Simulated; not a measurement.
Dissociation curve of AlH, singlet.

Levels of theory: CASSCF(4,5)/aug-cc-pVTZ; RCCSD = CCSD on RHF/aug-cc-pVTZ, frozen core.

The active space was taken from AVAS on the full valence shells. The lowest solution found at each distance is kept, so the active orbitals can change their character along the curve. Natural occupation numbers of the active orbitals and the T1 diagnostic of RCCSD:

```
R / Å               occupations     T1
-----  ------------------------  -----
1.23   1.99 1.85 0.08 0.08 0.01  0.015
1.34   1.99 1.85 0.07 0.07 0.01  0.015
1.41   1.99 1.85 0.07 0.07 0.01  0.014
1.51   1.98 1.86 0.07 0.07 0.02  0.014
1.56   1.98 1.86 0.07 0.07 0.02  0.014
1.60   1.98 1.86 0.07 0.07 0.02  0.014
1.66   1.98 1.86 0.07 0.07 0.02  0.014
1.70   1.98 1.86 0.07 0.07 0.02  0.014
1.79   1.97 1.87 0.07 0.07 0.03  0.014
1.85   1.97 1.87 0.06 0.06 0.03  0.015
1.91   1.97 1.87 0.06 0.06 0.04  0.015
2.05   1.96 1.87 0.06 0.06 0.05  0.017
2.25   1.94 1.87 0.07 0.06 0.06  0.021
2.51   1.92 1.87 0.10 0.06 0.06  0.030
2.74   1.91 1.84 0.14 0.05 0.05  0.042
2.98   1.91 1.80 0.19 0.05 0.05  0.059
3.33   1.90 1.71 0.29 0.05 0.05  0.093
3.71   1.91 1.57 0.43 0.05 0.05  0.142
4.07   1.91 1.43 0.57 0.05 0.05      —
4.41   1.91 1.31 0.69 0.05 0.05      —
```

A dash means that the run gave no value there, or that the column was ended at a point which the program doubted or which failed a test of continuity chosen for this set; such a test can also cut sound points.

The T1 diagnostic of CCSD on the restricted reference of RCCSD exceeds 0.045 at 2.98 to 6.61 Å.
